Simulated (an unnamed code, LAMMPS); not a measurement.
# Glassy 44SiO2-56MgO (mol %) (83 atoms): from LDA to hybrid functionals, part 2 of 3

What does exact exchange change in glassy 44SiO2-56MgO (mol %) (83 atoms)?

unnamed code; Kohn-Sham DFT, PBE, PAW (set soft_2), plane waves.

The cell: 15 Si, 19 Mg and 49 O. The quench rate of 30 K/ps is many orders above laboratory rates. The starting topology of bonds comes from the classical model. Sampling is at Γ alone, for a cell whose shortest periodic width is 10 Å.

So far. Step 3 (Plane-wave single point): The r.m.s. force component of 1.6 eV/Å and the pressure of 4.6 GPa set the scale for the differences below.

## (4) Functional HSE06

HSE06 mixes in a quarter of exact exchange at short range, which counters self-interaction, at a higher cost.

This step: Kohn-Sham DFT, HSE06, PAW (set soft_2), plane waves (unnamed code).

Contents of input.yaml:

```yaml
crystal:
  lattice:
    - [10.10244, 0.0, 0.0]
    - [0.0, 10.10244, 0.0]
    - [0.0, 0.0, 10.10244]
  atoms:
    [... the 83 atom lines of step 3 ...]
kpoints:
  mp_grid: { grid: [1, 1, 1] }
hamiltonian:
  xc: hse06
scf:
  occupations: { method: fermi_dirac, width: 0.025 }
output:
  forces: true
  stress: true
  populations: true
  dos:
    method: { smearing: { sigma: 0.08 } }
    de: 0.1
    projected: { site_lists: { Mg: [Mg], O: [O], Si: [Si] } }
  eigenvalues: true
```

The run is started by

```bash
$ dft run input.yaml --threads 4 --pin off --max-ram 8192MiB --backend cpu --events-out ev --progress --plain --runs-dir out
```

The log of the run:

```text
Warning: output.stress: scf.convergence.dr2_threshold = 1e-7 eV (the SCF's general default) is looser than the 1.6e-9 eV advised for a printed stress (1e-10 eV for each atom of the cell: 83, of which 16 are counted). What an SCF threshold leaves in a stress goes as its square root, and in the free energy as the threshold itself, and one threshold admits the most on a small cell: [...]
Warning: output.stress: scf.exx.energy_threshold = 1e-6 eV is looser than the 1.6e-7 eV advised for a stress under a hybrid functional (1e-8 eV for each atom of the cell: 83, of which 16 are counted). Every SCF of the exchange loop can meet its threshold on dr2 while the loop round them stops early: [...]
exact exchange: scf.exx.singularity resolves to wigner_seitz, which cuts the screened interaction at the faces of the exchange supercell's Wigner-Seitz cell, so that each pair interacts once, at the shortest of its separations (the periodic images that this leaves out come, [...]
[...]
Crystal: 83 atoms, lattice volume = 1031.048 Å³
Basis set: ecut = 420 eV, 20005 PW (Γ), exchange–correlation on 144×144×144 points (8 copies of the dense FFT grid, shifted against one another)
Bands: 355, of which v1, the nominal top of the filled ones, is band 272 counted from 1 (271 counted from 0)
Symmetry: 1 space group operations
[...]
k-points: 1
[...]
SCF iter   1: F=—  HF=-73987.416404 eV  |F-HF|=—  |Δ(HF+E_count)|=         —  Δρ=2.10e-3  dr2=5.49e-2  ethr=1.77e-3  ⟨swp⟩=13.0  Hψ=1844  notcnv=0
[...]
SCF iter   4: F=-73987.424323 eV  HF=-73987.424139 eV  |F-HF|=1.84e-4  |Δ(HF+E_count)|=   2.36e-3  Δρ=2.12e-4  dr2=2.93e-4  ethr=3.17e-7  ⟨swp⟩=6.0  Hψ=854  notcnv=0  defer=8
SCF 1 stopped early in 4 iterations: F = -73987.424323 eV  dr2 = 2.93e-4
[...]
Exchange kernel: α = 0.2500, screened, ω = 0.2079 Å⁻¹, Wigner–Seitz truncation, v(0) = 910.7192 eV·Å³, q-mesh 1×1×1, nearest image of the exchange supercell L = 10.10 Å, pair-density grid 50×50×50, without the augmentation charges, whose exchange is taken in its separable form (sized by the pseudopotential files, [...]
Frozen-core exchange: fock
SCF iter   1: F=—  HF=-73995.575375 eV  |F-HF|=—  |Δ(HF+E_count)|=         —  Δρ=7.08e-3  dr2=4.11e-1  ethr=5.39e-7  ⟨swp⟩=18.0  Hψ=1954  notcnv=0
[...]
SCF iter   6: F=—  HF=-73995.570152 eV  |F-HF|=—  |Δ(HF+E_count)|=   2.00e-4  Δρ=1.01e-4  dr2=1.18e-4  ethr=6.96e-8  ⟨swp⟩=4.0  Hψ=869  notcnv=0
SCF iter   7: F=-73995.570120 eV  HF=-73995.570122 eV  |F-HF|=1.39e-6  |Δ(HF+E_count)|=   3.01e-5  Δρ=2.19e-5  dr2=2.45e-5  ethr=1.78e-8  ⟨swp⟩=4.0  Hψ=769  notcnv=0
SCF 2 stopped early in 7 iterations: F = -73995.570120 eV  dr2 = 2.45e-5
  Residual-converged pass: ⟨swp⟩=4.0  Hψ=1083  notcnv=0  max |occ|·‖R‖ = 3.0e-6 eV (tolerance 6.7e-6 eV)  dr2=2.44e-5  dr2_onsite=1.82e-7  max |Δocc| = 0.0e0
[...]
hybrid outer 1: dexx = +1.602e-1 eV, tail = 4.13e-4 eV
[...]
Frozen-core exchange: fock
SCF iter   1: F=—  HF=-73995.567717 eV  |F-HF|=—  |Δ(HF+E_count)|=         —  Δρ=3.84e-5  dr2=8.68e-6  ethr=3.79e-7  ⟨swp⟩=16.0  Hψ=893  notcnv=0
[...]
SCF iter   5: F=-73995.567721 eV  HF=-73995.567721 eV  |F-HF|=2.94e-9  |Δ(HF+E_count)|=   9.59e-9  Δρ=7.69e-7  dr2=5.77e-9  ethr=6.06e-12 (applied; sched 5.58e-12)  ⟨swp⟩=4.0  Hψ=658  notcnv=0  defer=6
SCF 3 converged in 5 iterations: F = -73995.567721 eV  dr2 = 5.77e-9
[...]
hybrid outer 2: dexx = +2.166e-6 eV, tail = 7.38e-8 eV, Δε = 1.86e-3 eV (about 3.85e-5 eV left of the loop's levels), ΔF = 2.56e-3 eV/Å (tail 2.51e-4)
hybrid SCF converged: 2 outer / 12 inner (+4 warm-up), last move |dexx| = 2.17e-6 eV, tail = 7.38e-8 eV
Stability not checked: this state was not tested for a lower state beside it, because the functional holds exact exchange (a hybrid, or Hartree-Fock), whose exchange loop this test does not read (fock_operator; see scf.lower_state_search)
Free energy (F): -73995.567721 eV
Frozen-core exchange: fock
[...]
Internal energy: -73995.567721 eV  (E = F + TS)
E sigma→0 (E₀):  -73995.567721 eV
Fermi energy:    5.897566 eV
[...]
Σ components = -73995.567721   (vs F -73995.567721, Δ=0.00e0)
--- Forces (eV/Å), atoms counted from 1 ---
  atom   1  Si     2.71516684    -2.24798563    -2.13033236
  atom   2  Si     0.61379928     2.40501479    -3.10268697
  atom   3  Si     1.33304081    -1.37340917    -0.57039757
  atom   4  Si     4.76798350     0.01454452     0.83488475
[...]
atom  83  O     -1.24691371     0.09779150     0.50443798
  max |Σ_I F_I| component: 5.09e-5 eV/Å
--- Stress (GPa, compression-positive) ---
        1.867333       1.065483       1.204102
        1.065487      -1.390666      -0.380147
        1.204105      -0.380145      -0.585666
  P = ⅓ Tr σ = -0.0363 GPa (-0.363 kbar)
--- Band table (eV) ---
[...]
--- Löwdin populations: 83 sites ---
  site symbol       q [e]
     0     Si      2.2922
     1     Si      2.3339
     2     Si      2.3354
[...]
82      O      7.4232
  spilling = 0.010268 (of n_electrons = 544.000000)
```

Elapsed: 2 min, on 4 threads of Intel Xeon Platinum 8488C (Sapphire Rapids), shared host; peak memory 3.1 GiB; 7.5 min of CPU time.

The program notes that the exchange threshold is loose for the stress and the SCF threshold is loose for the stress.

Forces differ from the reference by 178 meV/Å r.m.s., 11 % of their size; the pressure by -4.6 GPa and the gap by +1.7 eV. It took 2 min and 16 cycles; the reference's time can't be set against it, since the two runs asked for unlike analyses.

Numbers from this run:

```
free energy                                      : -73995.5677 eV
free energy per atom                             : -891.5129 eV/atom
SCF cycles                                       : 16
pressure                                         : -0.03633 GPa
r.m.s. force component                           : 1.478 eV/Å
longest force                                    : 6.216 eV/Å
Fermi energy                                     : 5.898 eV
gap (highest filled to lowest empty level) : 4.765 eV
spilling of the projection                       : 0.01027
```

Length of the force by element and coordination:

```csv
element,coordination,atoms,mean length of the force (eV/Å),spread,least,most
Mg,all,19,0.981,0.434,0.315,1.91
Mg,3,1,0.690,0,0.690,0.690
Mg,4,14,1.14,0.397,0.543,1.91
Mg,5,4,0.505,0.11,0.315,0.583
O,all,49,2.17,1.21,0.305,5.84
O,2,12,1.98,0.919,0.326,3.79
O,3,33,2.21,1.31,0.305,5.84
O,4,4,2.39,1.09,1.35,3.92
Si,all,15,3.54,1.46,1.38,6.22
```

Löwdin charges by element and coordination (they lack the spilled electrons, 0.067 e an atom on average):

```csv
element,coordination,atoms,mean charge (e),spread,least,most
Mg,all,19,1.64,0.0163,1.61,1.67
Mg,3,1,1.65,0,1.65,1.65
Mg,4,14,1.65,0.0117,1.63,1.67
Mg,5,4,1.62,0.0124,1.61,1.64
O,all,49,-1.04,0.107,-1.42,-0.834
O,2,12,-0.930,0.0895,-1.08,-0.834
O,3,33,-1.07,0.0625,-1.13,-0.893
O,4,4,-1.18,0.138,-1.42,-1.09
Si,all,15,1.71,0.0348,1.65,1.77
```

States in the cell by windows of 1 eV, zero at the Fermi level; the larger projections on atomic orbitals stand beside the total:

```csv
from (eV),to (eV),total,O p,Si p,Mg s
-10,-9,8.1,5.9,0.7,0.2
-9,-8,19.9,15.4,1.8,0.7
-8,-7,41.0,33.3,4.0,1.4
-7,-6,44.9,39.0,2.7,1.2
-6,-5,47.4,44.0,1.2,0.6
-5,-4,58.3,55.6,0.8,0.4
-4,-3,46.8,45.3,0.4,0.2
-3,-2,11.5,11.2,0.1,0.0
-2,2,0.0,0.0,0.0,0.0
2,3,2.0,0.0,0.0,1.2
3,4,0.1,0.0,0.0,0.0
4,5,11.9,1.2,0.8,5.8
```

The curve was stored every 0.10 eV, coarse against its broadening of 0.08 eV, so these counts are rough.

Between -26 and -10 eV lie 114 more states.

The stored curve holds about 392 of the 544 electrons; the rest, give or take the few that broadening carries across the Fermi level, lie in deeper levels below its range.

The levels nearest the highest filled one (over half full), pooled over k-points and spins:

```csv
level less the highest filled one (eV),occupation
-0.594,2
-0.556,2
-0.531,2
-0.467,2
-0.160,2
0,2
4.76,0
6.48,0
6.58,0
6.77,0
6.94,0
7.09,0
```

## (5) Functional r2SCAN (500 eV)

The meta-GGA r2SCAN uses the kinetic energy density as well as the density and its gradient. Besides, the cutoff goes from 420 to 500 eV.

This step: Kohn-Sham DFT, r2SCAN, PAW (set soft_2), plane waves (unnamed code).

input.yaml, as its differences from that of step 4:

```diff
@@ -10,3 +10,3 @@
 hamiltonian:
-  xc: hse06
+  xc: r2scan
 scf:
```

The log of the run:

```text
[...]
Crystal: 83 atoms, lattice volume = 1031.048 Å³
Basis set: ecut = 500 eV, 26145 PW (Γ), exchange–correlation on 300×300×300 points (64 copies of the dense FFT grid, shifted against one another)
Bands: 355, of which v1, the nominal top of the filled ones, is band 272 counted from 1 (271 counted from 0)
Symmetry: 1 space group operations
[...]
k-points: 1
[...]
SCF iter   1: F=—  HF=-74153.561718 eV  |F-HF|=—  |Δ(HF+E_count)|=         —  Δρ=8.58e-3  dr2=6.53e-1  dr2_τ=5.54e0  ethr=1.77e-3  ⟨swp⟩=6.0  Hψ=1477  notcnv=0  defer=27
[...]
SCF iter   8: F=—  HF=-74155.732414 eV  |F-HF|=—  |Δ(HF+E_count)|=   7.53e-7  Δρ=7.33e-6  dr2=4.50e-7  dr2_τ=6.12e-8  ethr=3.00e-10  ⟨swp⟩=2.0  Hψ=475  notcnv=0  defer=76
SCF iter   9: F=-74155.732414 eV  HF=-74155.732414 eV  |F-HF|=1.03e-8  |Δ(HF+E_count)|=   4.49e-8  Δρ=1.56e-6  dr2=2.34e-8  dr2_τ=2.51e-9  ethr=1.84e-11  ⟨swp⟩=11.0  Hψ=1886  notcnv=0
SCF 1 converged in 9 iterations: F = -74155.732414 eV  dr2 = 2.34e-8
[...]
SCF converged after 9 iterations
Free energy (F): -74155.732414 eV
[...]
Internal energy: -74155.732414 eV  (E = F + TS)
E sigma→0 (E₀):  -74155.732414 eV
Fermi energy:    6.197026 eV
[...]
Σ components = -74155.732414   (vs F -74155.732414, Δ=0.00e0)
--- Forces (eV/Å), atoms counted from 1 ---
  atom   1  Si     2.75126863    -2.20067448    -2.07052469
  atom   2  Si     0.57606600     2.40926167    -3.08878511
  atom   3  Si     1.32826063    -1.40468931    -0.57970758
  atom   4  Si     4.75636253     0.02343466     0.80342193
[...]
atom  83  O     -1.23380575     0.09559955     0.45659637
  max |Σ_I F_I| component: 1.94e-4 eV/Å
--- Stress (GPa, compression-positive) ---
        1.953936       1.043030       1.246636
        1.043028      -1.391670      -0.365649
        1.246631      -0.365646      -0.552643
  P = ⅓ Tr σ = 0.0032 GPa (0.032 kbar)
--- Band table (eV) ---
[...]
--- Löwdin populations: 83 sites ---
  site symbol       q [e]
     0     Si      2.2891
     1     Si      2.3303
     2     Si      2.3313
[...]
82      O      7.4197
  spilling = 0.010210 (of n_electrons = 544.000000)
```

Elapsed: 22 s, on 4 threads; peak memory 2.8 GiB; 82 s of CPU time.

Forces differ from the reference by 146 meV/Å r.m.s., 9.3 % of their size; the pressure by -4.6 GPa and the gap by +0.59 eV. It took 22 s and 9 cycles; the reference's time can't be set against it, since the two runs asked for unlike analyses.

## (6) Functional LDA

LDA has no gradient correction and tends to overbind.

This step: Kohn-Sham DFT, LDA, PAW (set soft_2), plane waves (unnamed code).

input.yaml, as its differences from that of step 5:

```diff
@@ -10,3 +10,3 @@
 hamiltonian:
-  xc: r2scan
+  xc: lda
 scf:
```

The log of the run:

```text
[...]
Crystal: 83 atoms, lattice volume = 1031.048 Å³
Basis set: ecut = 420 eV, 20005 PW (Γ)
Bands: 355, of which v1, the nominal top of the filled ones, is band 272 counted from 1 (271 counted from 0)
Symmetry: 1 space group operations
[...]
k-points: 1
[...]
SCF iter   1: F=—  HF=-72567.135695 eV  |F-HF|=—  |Δ(HF+E_count)|=         —  Δρ=1.43e-2  dr2=1.88e0  ethr=1.77e-3  ⟨swp⟩=5.0  Hψ=1357  notcnv=0  defer=72
[...]
SCF iter   9: F=—  HF=-72566.530245 eV  |F-HF|=—  |Δ(HF+E_count)|=   1.64e-7  Δρ=4.79e-6  dr2=1.88e-7  ethr=1.84e-11  ⟨swp⟩=13.0  Hψ=1915  notcnv=0
SCF iter  10: F=-72566.530245 eV  HF=-72566.530245 eV  |F-HF|=1.07e-8  |Δ(HF+E_count)|=   3.16e-8  Δρ=1.64e-6  dr2=2.44e-8  ethr=1.84e-11  ⟨swp⟩=4.0  Hψ=1021  notcnv=0
SCF 1 converged in 10 iterations: F = -72566.530245 eV  dr2 = 2.44e-8
[...]
SCF converged after 10 iterations
Free energy (F): -72566.530245 eV
[...]
Internal energy: -72566.530245 eV  (E = F + TS)
E sigma→0 (E₀):  -72566.530245 eV
Fermi energy:    5.834823 eV
[...]
Σ components = -72566.530245   (vs F -72566.530245, Δ=0.00e0)
--- Forces (eV/Å), atoms counted from 1 ---
  atom   1  Si     2.70954486    -2.11187163    -2.00974855
  atom   2  Si     0.53346318     2.36561918    -3.03303135
  atom   3  Si     1.28352480    -1.38164083    -0.58480928
  atom   4  Si     4.61846287     0.05616737     0.79034154
[...]
atom  83  O     -1.16229941     0.10098405     0.49950992
  max |Σ_I F_I| component: 7.87e-5 eV/Å
--- Stress (GPa, compression-positive) ---
       -0.875125       0.935413       1.164683
        0.935413      -4.047043      -0.403773
        1.164683      -0.403773      -3.310311
  P = ⅓ Tr σ = -2.7442 GPa (-27.442 kbar)
--- Band table (eV) ---
[...]
--- Löwdin populations: 83 sites ---
  site symbol       q [e]
     0     Si      2.4003
     1     Si      2.4419
     2     Si      2.4418
[...]
82      O      7.3685
  spilling = 0.010697 (of n_electrons = 544.000000)
```

Elapsed: 7.9 s, on 4 threads; peak memory 1.4 GiB.

Forces differ from the reference by 169 meV/Å r.m.s., 11 % of their size; the pressure by -7.3 GPa and the gap by -0.16 eV.

## (7) Functional PBE0

PBE0 mixes in a quarter of exact exchange at all ranges.

This step: Kohn-Sham DFT, PBE0, PAW (set soft_2), plane waves (unnamed code).

input.yaml, as its differences from that of step 6:

```diff
@@ -10,3 +10,3 @@
 hamiltonian:
-  xc: lda
+  xc: pbe0
 scf:
```

The log of the run:

```text
[...]
Crystal: 83 atoms, lattice volume = 1031.048 Å³
Basis set: ecut = 420 eV, 20005 PW (Γ), exchange–correlation on 144×144×144 points (8 copies of the dense FFT grid, shifted against one another)
Bands: 355, of which v1, the nominal top of the filled ones, is band 272 counted from 1 (271 counted from 0)
Symmetry: 1 space group operations
[...]
k-points: 1
[...]
SCF iter   1: F=—  HF=-73987.431954 eV  |F-HF|=—  |Δ(HF+E_count)|=         —  Δρ=2.10e-3  dr2=5.49e-2  ethr=1.77e-3  ⟨swp⟩=13.0  Hψ=1844  notcnv=0
[...]
SCF iter   4: F=-73987.439889 eV  HF=-73987.439705 eV  |F-HF|=1.84e-4  |Δ(HF+E_count)|=   2.36e-3  Δρ=2.12e-4  dr2=2.93e-4  ethr=3.17e-7  ⟨swp⟩=6.0  Hψ=854  notcnv=0  defer=8
SCF 1 stopped early in 4 iterations: F = -73987.439889 eV  dr2 = 2.93e-4
[...]
Frozen-core exchange: fock
SCF iter   1: F=—  HF=-74005.516415 eV  |F-HF|=—  |Δ(HF+E_count)|=         —  Δρ=6.73e-3  dr2=3.75e-1  ethr=5.39e-7  ⟨swp⟩=18.0  Hψ=1948  notcnv=0
[...]
SCF iter   6: F=—  HF=-74005.567947 eV  |F-HF|=—  |Δ(HF+E_count)|=   2.56e-4  Δρ=1.01e-4  dr2=1.02e-4  ethr=5.86e-8  ⟨swp⟩=4.0  Hψ=938  notcnv=0
SCF iter   7: F=-74005.567916 eV  HF=-74005.567917 eV  |F-HF|=5.64e-7  |Δ(HF+E_count)|=   3.00e-5  Δρ=2.23e-5  dr2=1.11e-5  ethr=1.73e-8  ⟨swp⟩=4.0  Hψ=765  notcnv=0
SCF 2 stopped early in 7 iterations: F = -74005.567916 eV  dr2 = 1.11e-5
[...]
hybrid outer 1: dexx = +2.073e-1 eV, tail = 4.59e-4 eV
Frozen-core exchange: fock
SCF iter   1: F=—  HF=-74005.566017 eV  |F-HF|=—  |Δ(HF+E_count)|=         —  Δρ=4.25e-5  dr2=1.32e-5  ethr=4.22e-7  ⟨swp⟩=14.0  Hψ=894  notcnv=0
[...]
SCF iter   5: F=-74005.566021 eV  HF=-74005.566021 eV  |F-HF|=5.54e-9  |Δ(HF+E_count)|=   1.57e-8  Δρ=9.71e-7  dr2=1.04e-8  ethr=9.13e-12  ⟨swp⟩=4.0  Hψ=720  notcnv=0  defer=6
SCF 3 converged in 5 iterations: F = -74005.566021 eV  dr2 = 1.04e-8
[...]
Frozen-core exchange: fock
SCF iter   1: F=—  HF=-74005.566021 eV  |F-HF|=—  |Δ(HF+E_count)|=         —  Δρ=2.16e-6  dr2=2.43e-8  ethr=9.02e-11  ⟨swp⟩=20.0  Hψ=1196  notcnv=6
SCF iter   2: F=-74005.566021 eV  HF=-74005.566021 eV  |F-HF|=5.24e-10  |Δ(HF+E_count)|=   7.45e-9  Δρ=4.47e-7  dr2=1.16e-9  ethr=6.04e-12 (applied; sched 4.33e-12)  ⟨swp⟩=4.0  Hψ=738  notcnv=0
SCF 4 converged in 2 iterations: F = -74005.566021 eV  dr2 = 1.16e-9
[...]
Free energy (F): -74005.566021 eV
Frozen-core exchange: fock
[...]
Internal energy: -74005.566021 eV  (E = F + TS)
E sigma→0 (E₀):  -74005.566021 eV
Fermi energy:    5.864993 eV
[...]
Σ components = -74005.566021   (vs F -74005.566021, Δ=1.46e-11)
--- Forces (eV/Å), atoms counted from 1 ---
  atom   1  Si     2.70745217    -2.24681032    -2.11948441
  atom   2  Si     0.61740444     2.39939146    -3.09820534
  atom   3  Si     1.33069287    -1.36347994    -0.56243390
  atom   4  Si     4.75883660     0.01591695     0.83389912
[...]
atom  83  O     -1.24815548     0.09805546     0.50105816
  max |Σ_I F_I| component: 4.41e-5 eV/Å
--- Stress (GPa, compression-positive) ---
        1.799403       1.065379       1.201477
        1.065387      -1.463426      -0.377842
        1.201480      -0.377842      -0.653756
  P = ⅓ Tr σ = -0.1059 GPa (-1.059 kbar)
--- Band table (eV) ---
[...]
--- Löwdin populations: 83 sites ---
  site symbol       q [e]
     0     Si      2.2924
     1     Si      2.3340
     2     Si      2.3355
[...]
82      O      7.4230
  spilling = 0.010268 (of n_electrons = 544.000000)
```

The job ended after 2.3 min (4 threads; peak memory 3.1 GiB; 8.5 min of CPU time).

Forces differ from the reference by 182 meV/Å r.m.s., 12 % of their size; the pressure by -4.7 GPa and the gap by +2.4 eV. It took 2.3 min and 18 cycles; the reference's time can't be set against it, since the two runs asked for unlike analyses.

## (8) Functional PBEsol

PBEsol restores the gradient expansion of exchange for slowly varying densities and usually gives shorter bonds in solids than PBE.

This step: Kohn-Sham DFT, PBEsol, PAW (set soft_2), plane waves (unnamed code).

input.yaml, as its differences from that of step 7:

```diff
@@ -10,3 +10,3 @@
 hamiltonian:
-  xc: pbe0
+  xc: pbesol
 scf:
```

The log of the run:

```text
[...]
Crystal: 83 atoms, lattice volume = 1031.048 Å³
Basis set: ecut = 420 eV, 20005 PW (Γ), exchange–correlation on 144×144×144 points (8 copies of the dense FFT grid, shifted against one another)
Bands: 355, of which v1, the nominal top of the filled ones, is band 272 counted from 1 (271 counted from 0)
Symmetry: 1 space group operations
[...]
k-points: 1
[...]
SCF iter   1: F=—  HF=-73227.417826 eV  |F-HF|=—  |Δ(HF+E_count)|=         —  Δρ=1.18e-2  dr2=1.15e0  ethr=1.77e-3  ⟨swp⟩=6.0  Hψ=1551  notcnv=0  defer=27
[...]
SCF iter   9: F=—  HF=-73227.081770 eV  |F-HF|=—  |Δ(HF+E_count)|=   4.16e-7  Δρ=4.28e-6  dr2=1.52e-7  ethr=1.84e-11  ⟨swp⟩=13.0  Hψ=1870  notcnv=0
SCF iter  10: F=-73227.081770 eV  HF=-73227.081770 eV  |F-HF|=7.57e-9  |Δ(HF+E_count)|=   1.18e-9  Δρ=9.20e-7  dr2=9.62e-9  ethr=1.84e-11  ⟨swp⟩=4.0  Hψ=1013  notcnv=0
SCF 1 converged in 10 iterations: F = -73227.081770 eV  dr2 = 9.62e-9
[...]
SCF converged after 10 iterations
Free energy (F): -73227.081770 eV
[...]
Internal energy: -73227.081770 eV  (E = F + TS)
E sigma→0 (E₀):  -73227.081770 eV
Fermi energy:    6.143017 eV
[...]
Σ components = -73227.081770   (vs F -73227.081770, Δ=0.00e0)
--- Forces (eV/Å), atoms counted from 1 ---
  atom   1  Si     2.78132955    -2.16094361    -1.99566916
  atom   2  Si     0.52658327     2.43774349    -3.10351723
  atom   3  Si     1.30782742    -1.44445442    -0.59453194
  atom   4  Si     4.72128571     0.05874190     0.74113227
[...]
atom  83  O     -1.17460533     0.10302327     0.40867603
  max |Σ_I F_I| component: 6.61e-5 eV/Å
--- Stress (GPa, compression-positive) ---
        3.634890       0.847057       1.284441
        0.847060       0.311714      -0.366151
        1.284442      -0.366152       1.115943
  P = ⅓ Tr σ = 1.6875 GPa (16.875 kbar)
--- Band table (eV) ---
[...]
--- Löwdin populations: 83 sites ---
  site symbol       q [e]
     0     Si      2.3853
     1     Si      2.4282
     2     Si      2.4281
[...]
82      O      7.3784
  spilling = 0.010544 (of n_electrons = 544.000000)
```

It took 8.3 s on 4 threads; peak memory 1.5 GiB.

Forces differ from the reference by 56 meV/Å r.m.s., 3.6 % of their size; the pressure by -2.9 GPa and the gap by -0.095 eV.

[end of part 2 of 3]

[Logs are printed without paths, hosts, clocks, repeated set-up lines and the standing remarks that a program may print on its own settings, such as how far it seeks lower states.]

[Hosts, paths, dates, database ids (printed as entryN), source tags and the programs' standing remarks are cut or masked in the printed files.]
